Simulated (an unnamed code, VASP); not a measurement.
**SbP in two plane-wave programs**

One calculation is typed for both programs; each brings its own data sets and cutoff. How far apart do they land? The cell is invented: As first built, before any earlier steps moved the atoms: it takes the SbAs structure with some of its atoms replaced by other elements, volume scaled by an estimate. It may not be a known or stable phase. The cell comes out of the VASP series on this material, whose earlier steps may have relaxed, scaled or displaced it; both programs get it as it stands.

Main program and level: unnamed code; plane waves, with VASP 6.6.1 beside it; single point at BLYP with D3(BJ), band structure at BLYP with D3(BJ) and electric field gradients at BLYP with D3(BJ).

## 1. Set-up

The structure is trigonal, space group R-3m (No. 166). The conventional cell has a = 3.963 Å, b = 3.963 Å, c = 9.685 Å, α = 90.00°, β = 90.00°, γ = 120.00°. Nearest to Sb lie 6 P at 2.80 Å. P has 6 Sb at 2.80 Å nearest. As first built, before any earlier steps moved the atoms: sites of the SbAs structure (space group 166) filled with other elements, volume scaled by an estimate. Farther neighbours are not listed.

Coordinates:

```cif
data_structure
_symmetry_space_group_name_H-M 'R-3m:H'
_symmetry_Int_Tables_number 166
_cell_length_a 3.9631
_cell_length_b 3.9631
_cell_length_c 9.6854
_cell_angle_alpha 90.000
_cell_angle_beta 90.000
_cell_angle_gamma 120.000
_cell_volume 131.74
loop_
_atom_site_label
_atom_site_type_symbol
_atom_site_symmetry_multiplicity
_atom_site_Wyckoff_symbol
_atom_site_fract_x
_atom_site_fract_y
_atom_site_fract_z
_atom_site_occupancy
Sb1 Sb 3 b 0.33333 0.66667 0.16667 1
P1 P 3 a 0.00000 0.00000 0.00000 1
```

## 2. VASP: single point, BLYP with D3(BJ)

With cell and atoms fixed, the geometry can't cause a difference; cores, projectors, grids and the points listed under the comparison can.

Lines of VASP's logs that name or quote its potential files are left out.

Contents of INCAR:

```
SYSTEM = SbP
PREC = Accurate
ENCUT = 400
EDIFF = 1E-06
NELM = 100
ISMEAR = 0
SIGMA = 0.05
LREAL = .FALSE.
ALGO = Normal
GGA = B5
ALDAX = 1
AGGAX = 1
AGGAC = 1
ALDAC = 0
IVDW = 12
VDW_S6 = 1
VDW_S8 = 2.6996
VDW_A1 = 0.4298
VDW_A2 = 4.2359
LORBIT = 11
LWAVE = .FALSE.
LCHARG = .TRUE.
ISIF = 2
LELF = .TRUE.
LVHAR = .TRUE.
```

Contents of POSCAR:

```
SbP
1.0
    1.9815524915      1.1440496846      3.2284667038
   -1.9815524915      1.1440496846      3.2284667038
    0.0000000000     -2.2880993691      3.2284667038
Sb P
1 1
Direct
    0.5000000000      0.5000000000      0.5000000000
    0.0000000000      0.0000000000      0.0000000000
```

Contents of KPOINTS:

```
Automatic mesh
0
Gamma
6 6 6
0 0 0
```

PAW data sets: Sb and P (PBE family, release 64).

The run is started by

```console
mpirun -np 1 vasp_std
```

Numbers of over 12 decimals in the logs are rounded to 6 here.

What it wrote:

```text
[banner, memory and clock lines left out]
running    1 mpi-ranks, on    1 nodes
 distrk:  each k-point on    1 cores,    1 groups
 distr:  one band on    1 cores,    1 groups

 POSCAR found type information on POSCAR SbP
 POSCAR found :  2 types and       2 ions
|                                                                             |
|               ----> ADVICE to this user running VASP <----                  |
|                                                                             |
|     You enforced a specific xc type in the INCAR file but a different       |
|     [... a line on the potential file left out ...]
|     I HOPE YOU KNOW WHAT YOU ARE DOING!                                     |
|                                                                             |

 LDA part: xc-table for (Slater(with rela. corr.)+VWN5), standard interpolation
 POSCAR, INCAR and KPOINTS ok, starting setup
 FFT: planning ... GRIDC
 FFT: planning ... GRID_SOFT
 FFT: planning ... GRID
 WAVECAR not read
 entering main loop
       N       E                     dE             d eps       ncg     rms          rms(c)
DAV:   1     0.263899626414E+02    0.26390E+02   -0.34206E+03   576   0.715E+02
DAV:   2    -0.654820955452E+01   -0.32938E+02   -0.32593E+02   854   0.114E+02
DAV:   3    -0.779015234717E+01   -0.12419E+01   -0.12394E+01   745   0.248E+01
DAV:   4    -0.779860264769E+01   -0.84503E-02   -0.84449E-02   747   0.234E+00
DAV:   5    -0.779865300318E+01   -0.50355E-04   -0.50351E-04   711   0.160E-01    0.391E+00
DAV:   6    -0.753756792797E+01    0.26109E+00   -0.11739E+00   594   0.488E+00    0.237E+00
DAV:   7    -0.754680894855E+01   -0.92410E-02   -0.10685E-01   619   0.207E+00    0.113E+00
DAV:   8    -0.754902066745E+01   -0.22117E-02   -0.12364E-02   621   0.650E-01    0.355E-01
DAV:   9    -0.754926295799E+01   -0.24229E-03   -0.35585E-03   634   0.386E-01    0.786E-02
DAV:  10    -0.754926557707E+01   -0.26191E-05   -0.17354E-04   672   0.106E-01    0.354E-02
DAV:  11    -0.754928348083E+01   -0.17904E-04   -0.41511E-05   605   0.555E-02    0.965E-03
DAV:  12    -0.754928304426E+01    0.43657E-06   -0.29890E-06   497   0.108E-02
   1 F= -.96940436E+01 E0= -.96929213E+01  d E =-.224465E-02
```

Hardware: 1 MPI rank of Intel Xeon 6975P-C (Granite Rapids), shared host.

OUTCAR, selected parts (step 2):

```text
ion  position               nearest neighbor table
   1  0.500  0.500  0.500-   2 2.80   2 2.80   2 2.80   2 2.80   2 2.80   2 2.80
   2  0.000  0.000  0.000-   1 2.80   1 2.80   1 2.80   1 2.80   1 2.80   1 2.80

  LATTYP: Found a trigonal (rhomboedric) cell.
 ALAT       =     3.9570692709
 COS(alpha) =     0.4984735382

 Subroutine GETGRP returns: Found 12 space group operations
 (whereof 12 operations were pure point group operations)

The static configuration has the point symmetry D_3d.

 Found     32 irreducible k-points:

   k-points           NKPTS =     32   k-points in BZ     NKDIM =     32   number of bands    NBANDS=      9

   dimension x,y,z NGX =    28 NGY =   28 NGZ =   28
   dimension x,y,z NGXF=    56 NGYF=   56 NGZF=   56

   ENCUT  =  400.0 eV  29.40 Ry    5.42 a.u.   6.45  6.45  6.45*2*pi/ulx,y,z

   NELECT =      10.0000    total number of electrons

 k-points in reciprocal lattice and weights: Automatic mesh
   0.00000000  0.00000000  0.00000000       0.005
   0.16666667 -0.00000000  0.00000000       0.028
   0.33333333 -0.00000000  0.00000000       0.028
   0.50000000 -0.00000000  0.00000000       0.014
   0.16666667  0.16666667  0.00000000       0.028
   0.33333333  0.16666667  0.00000000       0.056
   0.50000000  0.16666667  0.00000000       0.056
  -0.33333333  0.16666667 -0.00000000       0.056
  -0.16666667  0.16666667  0.00000000       0.028
[...]
-0.33333333  0.50000000  0.33333333       0.028
   0.50000000  0.50000000  0.50000000       0.005

 average (electrostatic) potential at core
       1 -85.0146       2 -80.4639

 E-fermi :   8.9928

 k-point     1 :       0.0000    0.0000    0.0000
  band No.  band energies     occupation
      1      -5.3313      2.00000
      2       4.5923      2.00000
      3       6.5764      2.00000
      4       6.5764      2.00000
      5       6.6048      2.00000
      6      12.6155      0.00000
      7      12.6266      0.00000
      8      12.6266      0.00000
      9      13.8558      0.00000

 k-point     2 :       0.1667   -0.0000    0.0000
  band No.  band energies     occupation
      1      -4.9681      2.00000
      2       2.7880      2.00000
      3       6.6358      2.00000
      4       6.6586      2.00000
      5       7.6890      2.00000
      6      11.1348      0.00000
      7      11.1376      0.00000
      8      11.5776      0.00000
      9      14.1722      0.00000

 k-point     3 :       0.3333   -0.0000    0.0000
  band No.  band energies     occupation
      1      -3.8953      2.00000
      2       0.2100      2.00000
      3       6.9174      2.00000
      4       6.9341      2.00000
      5       8.4757      2.00000
      6       9.2994      0.00000
      7       9.3040      0.00000
      8      10.2508      0.00000
      9      15.6873      0.00000

 Edisp (eV)   -2.14476

  Total      -0.00798    -0.00798    -0.01000     0.00000    -0.00000     0.00000
  in kB      -0.29125    -0.29125    -0.36481     0.00000    -0.00000     0.00000
  external pressure =       -0.32 kB  Pullay stress =        0.00 kB

  energy-cutoff  :      400.00
  volume of cell :       43.91
      direct lattice vectors                 reciprocal lattice vectors
     1.981552492  1.144049685  3.228466704     0.252327406  0.145681319  0.103248187
    -1.981552492  1.144049685  3.228466704    -0.252327406  0.145681319  0.103248187
     0.000000000 -2.288099369  3.228466704     0.000000000 -0.291362637  0.103248187

 POSITION                                       TOTAL-FORCE (eV/Angst)
 -----------------------------------------------------------------------------------
      0.00000      0.00000      4.84270        -0.000000      0.000000      0.000000
      0.00000      0.00000      0.00000         0.000000     -0.000000     -0.000000
 -----------------------------------------------------------------------------------
    total drift:                                0.000000      0.000000      0.000000

  FREE ENERGIE OF THE ION-ELECTRON SYSTEM (eV)
  ---------------------------------------------------
  free  energy   TOTEN  =        -9.6940436251 eV

  energy  without entropy=       -9.6917989725  energy(sigma->0) =       -9.69292130

 total charge
# of ion       s       p       d       tot
------------------------------------------
    1        1.262   1.052   0.061   2.375
    2        1.105   1.366   0.000   2.471
--------------------------------------------------
tot          2.367   2.418   0.061   4.846

[... 3 further parts left out ...]
```

The run ends at a pressure of -0.03 GPa.

## 3. The unnamed code: single point, BLYP with D3(BJ)

The unnamed code runs on its default PAW (the set named soft_2) files.

The same cell, functional (in two slightly different forms), mesh and smearing now go to the unnamed code, which takes its cutoff from its data sets.

Contents of input.yaml:

```yaml
crystal:
  lattice:
    - [1.9815524915, 1.1440496846, 3.2284667038]
    - [-1.9815524915, 1.1440496846, 3.2284667038]
    - [0.0, -2.2880993691, 3.2284667038]
  atoms:
    - { symbol: Sb, position: [0.5, 0.5, 0.5] }
    - { symbol: P, position: [0.0, 0.0, 0.0] }
hamiltonian:
  xc: blyp
  pseudopotentials: { kind: paw }
  dispersion: d3bj
kpoints:
  mp_grid: { grid: [6, 6, 6] }
scf:
  occupations: { method: gaussian, width: 0.05 }
  n_extra_bands: 4
output:
  forces: true
  stress: true
  eigenvalues: true
  write_density: true
  write_potential: true
  elf: true
  volumetric_format: npy
```

The run is started by

```console
dft run input.yaml --threads 2 --pin off --max-ram 4608MiB --backend cpu --events-out ev --progress --plain --runs-dir out
```

What it wrote:

```text
scf.n_extra_bands = 4 over 10 filled bands (N_el = 20.0): the run solves 14 bands
Engine: dft, x86_64-unknown-linux-gnu
Pseudopotentials: kind: paw
Pseudopotential: Sb, paw, valence charge 15, recommended cutoff 420 eV (normal), Sb.paw
Pseudopotential: P, paw, valence charge 5, recommended cutoff 420 eV (normal), P.paw
Functional definition: BLYP
  parameter beta = 0.0042
  parameter a = 0.04918
  parameter b = 0.132
  parameter c = 0.2533
  parameter d = 0.349
  exchange = b88_x(beta = beta)
  correlation = lyp_c(a = a, b = b, c = c, d = d)
Crystal: 2 atoms, lattice volume = 43.913 Å³
Basis set: ecut = 420 eV, 869 PW (Γ), exchange–correlation on 54×54×54 points (8 copies of the dense FFT grid, shifted against one another)
Bands: 14, of which v1, the nominal top of the filled ones, is band 10 counted from 1 (9 counted from 0)
Symmetry: 12 space group operations
Space group: R-3m (ITA 166), of the structure as read, at distance tolerance 3.5e-5 Å
k-points: 32 of 216
Non-local potential: Sb, projectors of the file, l = 0: 2, l = 1: 2, l = 2: 2, l = 3: 2
Non-local potential: P, projectors of the file, l = 0: 2, l = 1: 2, l = 2: 2
PAW form: soft (Blöchl's): semilocal exchange-correlation on the pseudo side does not see the compensation charge
PAW frozen core: Sb, regenerated for the run's functional, and the local potential with it (the file was generated under x = pbe(κ = 0.804, μ = 0.219515), c = pbe(β = 0.066725))
PAW frozen core: P, regenerated for the run's functional, and the local potential with it (the file was generated under x = pbe(κ = 0.804, μ = 0.219515), c = pbe(β = 0.066725))
PAW one-centre angular grid: Sb, 590 points (default); XC on 64 Gauss nodes
PAW one-centre angular grid: P, 110 points (default); XC on 64 Gauss nodes
Initial density: superposition of atomic densities (neutral atoms: chi_scale 0, normalization atom), corrected by the library's trained network
Initial wavefunctions: pseudopotential atomic-orbital guess
Functional: x = b88, c = lyp
SCF iter   1: F=—  HF=-7262.536882 eV  |F-HF|=—  |Δ(HF+E_count)|=         —  Δρ=9.10e-3  dr2=4.94e-2  ethr=1.77e-3  ⟨swp⟩=6.2  Hψ=2729  notcnv=0
preconditioner: auto → none  [insulator: Δε(μ)=0.184 eV  Ē_g=9.632 eV  σ=0.050 eV  W_gap=0.63  n_scr=14 (ndim 8)  ℏωp=17.7 eV  f_vac=0.000  D(μ)=1.25/eV (n_scr^D=14)  ε∞_Penn≈4.4]
SCF iter   2: F=—  HF=-7262.521274 eV  |F-HF|=—  |Δ(HF+E_count)|=   1.56e-2  Δρ=3.62e-3  dr2=6.41e-3  ethr=2.47e-4  ⟨swp⟩=2.2  Hψ=862  notcnv=0
SCF iter   3: F=—  HF=-7262.519413 eV  |F-HF|=—  |Δ(HF+E_count)|=   1.86e-3  Δρ=3.51e-4  dr2=3.42e-5  ethr=3.21e-5  ⟨swp⟩=2.5  Hψ=695  notcnv=0
SCF iter   4: F=—  HF=-7262.519406 eV  |F-HF|=—  |Δ(HF+E_count)|=   6.93e-6  Δρ=1.22e-4  dr2=2.85e-6  ethr=1.71e-7  ⟨swp⟩=2.3  Hψ=787  notcnv=0
iter 5 did not close the SCF: its close was put off for the readings that it lacked (scf_convergence_deferred on its scf_iter line)
SCF iter   5: F=-7262.519414 eV  HF=-7262.519414 eV  |F-HF|=3.75e-9  |Δ(HF+E_count)|=   8.62e-6  Δρ=1.60e-5  dr2=7.04e-8  ethr=1.42e-8  ⟨swp⟩=3.0  Hψ=884  notcnv=0
SCF iter   6: F=-7262.519414 eV  HF=-7262.519414 eV  |F-HF|=3.91e-10  |Δ(HF+E_count)|=   3.84e-8  Δρ=1.77e-6  dr2=7.53e-10  ethr=3.52e-10  ⟨swp⟩=10.2  Hψ=3979  notcnv=0
SCF 1 converged in 6 iterations: F = -7262.519414 eV  dr2 = 7.53e-10
  greatest PAW one-centre occupation: 0.998 electrons in one spin orbital (limit 2), on the Sb atom at site 0 (counted from 0), in its partial waves of l = 2
SCF converged after 6 iterations
Free energy (F): -7262.519414 eV
Harris-Foulkes:  -7262.519414 eV  (|F-HF|=3.91e-10)
Internal energy: -7262.517167 eV  (E = F + TS)
E sigma→0 (E₀):  -7262.518291 eV
Entropy (-TS):   -0.002248 eV (-1.124 meV/atom)
Fermi energy:    11.341912 eV
--- Per-component energies (eV) ---
  E_band       = -133.023768
  E_kinetic    = 278.989890
  E_local      = -1614.764107  (includes V_loc(G=0)·N_el)
  E_nonlocal   = 394.044545
  E_hartree    = 730.036768
  E_xc         = -197.309673
  E_vxc        = -152.976467  (∫ρ·V_xc dr)
  E_paw        = -5167.609100  (= ΣΔE_a)
  E_vpaw       = -498.391871  (= ΣTr[D̂ρ^β])
  E_aug_tail   = 0.000002  (compensation charges beyond the density's cutoff)
  E_ewald      = -1683.705599
  E_disp       = -2.144985  (pairwise vdW)
  E_core_change = -0.054906  (= ΣΔE_core)
  E_smearing   = -0.002248  (= −TS)
  E_closure    = 0.000000  (closes the sum)
  Σ components = -7262.519414   (vs F -7262.519414, Δ=0.00e0)
--- Forces (eV/Å), atoms counted from 1 ---
  atom   1  Sb    -0.00000000     0.00000000    -0.00000000
  atom   2  P      0.00000000    -0.00000000     0.00000000
  max |Σ_I F_I| component: 1.47e-29 eV/Å
--- Stress (GPa, compression-positive) ---
       -0.230001      -0.000000       0.000000
       -0.000000      -0.230001       0.000000
       -0.000000       0.000000      -0.225145
  P = ⅓ Tr σ = -0.2284 GPa (-2.284 kbar)
--- Band table (eV; the first three rows and the last of 32) ---
  k-point 0: bands = [... 6 lower, 6.8960, 8.9451, 8.9451, 8.9736, 14.9654, 14.9765, 14.9765, 16.2494]
  k-point 1: bands = [... 6 lower, 5.1177, 9.0049, 9.0277, 10.0340, 13.4892, 13.4920, 13.9272, 16.5636]
  k-point 2: bands = [... 6 lower, 2.5507, 9.2875, 9.3043, 10.8205, 11.6556, 11.6602, 12.5929, 18.0893]
  k-point 31: bands = [... 6 lower, 0.5242, 9.6910, 9.6910, 10.6622, 10.6622, 11.1182, 11.9006, 20.4832]
```

It took 1.1 s on 2 threads of Intel Xeon Platinum 8488C (Sapphire Rapids), shared host; peak memory 0.35 GiB; 1.6 s of CPU time.

Reading the cycles: dr2 is the Hartree energy of the density residual (eV), the measure of convergence; HF is the Harris–Foulkes estimate of the energy, which meets the free energy F at convergence.

The run ends at a pressure of -0.23 GPa.

## 4. Comparison

Known differences besides the PAW data sets themselves: the data sets hold 20 valence electrons in the unnamed code (default PAW (the set named soft_2) files) and 10 in VASP; the cutoff is 420 eV in the unnamed code and 400 eV in VASP; the unnamed code makes its cores anew for this functional, VASP keeps those of its PBE data sets; VASP leaves aspherical gradient terms in its spheres out (LASPH is not set), the unnamed code keeps them; VASP's log shows a relativistic correction to its local exchange, the unnamed code's none. Total energies have different zeros and are not compared.

Compared:

| quantity | unnamed code | VASP | difference |
| --- | --- | --- | --- |
| pressure (GPa) | -0.23 | -0.03 | -0.20 |

## 5. The unnamed code: band structure, BLYP with D3(BJ)

Levels along a path test the potential and the projectors away from the mesh points.

The cell comes out of the VASP series on this material, whose earlier steps may have relaxed, scaled or displaced it; both programs get it as it stands.

input.yaml, the sections that differ from step 3:

```yaml
kpoints:
  mp_grid: { grid: [6, 6, 6] }
  band_path:
    path:
      - [0.0, 0.0, 0.0]
      - [0.13333, 0.0, 0.0]
      - [0.3, 0.0, 0.0]
      - [0.46667, 0.0, 0.0]
      - [0.5, 0.05008, -0.05008]
      - [0.5, 0.13354, -0.13354]
      - [0.5, 0.217, -0.217]
      - [0.71634, 0.5, 0.28366]
      - [0.63313, 0.5, 0.36687]
      - [0.54992, 0.5, 0.45008]
      - [0.46667, 0.46667, 0.46667]
      - [0.3, 0.3, 0.3]
      - [0.13333, 0.13333, 0.13333]
      - [0.0, 0.0, 0.0]
      - [0.12506, 0.0, -0.12506]
      - [0.22511, 0.0, -0.22511]
      - [0.35018, 0.0, -0.35018]
      - [0.59985, 0.40015, 0.0]
      - [0.55824, 0.44176, 0.0]
      - [0.51664, 0.48336, 0.0]
      - [0.51664, 0.51664, 0.03338]
      - [0.55824, 0.55824, 0.11685]
      - [0.59985, 0.59985, 0.20031]
      - [0.61649, 0.61649, 0.26702]
      - [0.57489, 0.57489, 0.35023]
      - [0.53328, 0.53328, 0.43344]
      - [0.5, 0.0, 0.0]
      - [0.58321, 0.12506, 0.12506]
      - [0.66641, 0.25013, 0.25013]
      - [0.74962, 0.37519, 0.37519]
    npoints: 1
scf:
  occupations: { method: gaussian, width: 0.05 }
  n_extra_bands: 7
output:
  forces: true
  stress: true
  eigenvalues: true
# crystal, hamiltonian: as in step 3
```

What it wrote:

```text
[...]
Crystal: 2 atoms, lattice volume = 43.913 Å³
Basis set: ecut = 420 eV, 869 PW (Γ), exchange–correlation on 54×54×54 points (8 copies of the dense FFT grid, shifted against one another)
Bands: 17, of which v1, the nominal top of the filled ones, is band 10 counted from 1 (9 counted from 0)
Symmetry: 12 space group operations
[...]
k-points: 32 of 216
[...]
k-point 0: bands = [... 6 lower, 6.8960, 8.9451, 8.9451, 8.9736, 14.9654, 14.9765, 14.9765, 16.2494, ... 3 higher]
  k-point 1: bands = [... 6 lower, 5.1177, 9.0049, 9.0277, 10.0340, 13.4892, 13.4920, 13.9272, 16.5636, ... 3 higher]
  k-point 2: bands = [... 6 lower, 2.5507, 9.2875, 9.3043, 10.8205, 11.6556, 11.6602, 12.5929, 18.0893, ... 3 higher]
  k-point 31: bands = [... 6 lower, 0.5242, 9.6910, 9.6910, 10.6622, 10.6622, 11.1182, 11.9006, 20.4832, ... 3 higher]
[key lines of the parts left out:]
SCF converged after 6 iterations
Free energy (F): -7262.519414 eV
Fermi energy:    11.341919 eV
P = ⅓ Tr σ = -0.2284 GPa (-2.284 kbar)
```

The job ended after 1.2 s (2 threads; peak memory 0.37 GiB).

(Part 1 of 2 ends here.)

[Lines on the potential files, build, host, timing and source positions are cut from VASP's logs without a mark.]

[Logs are printed without paths, hosts, clocks, repeated set-up lines and the standing remarks that a program may print on its own settings, such as how far it seeks lower states.]

[Hosts, paths, dates, database ids (printed as entryN), source tags and the programs' standing remarks are cut or masked in the printed files.]
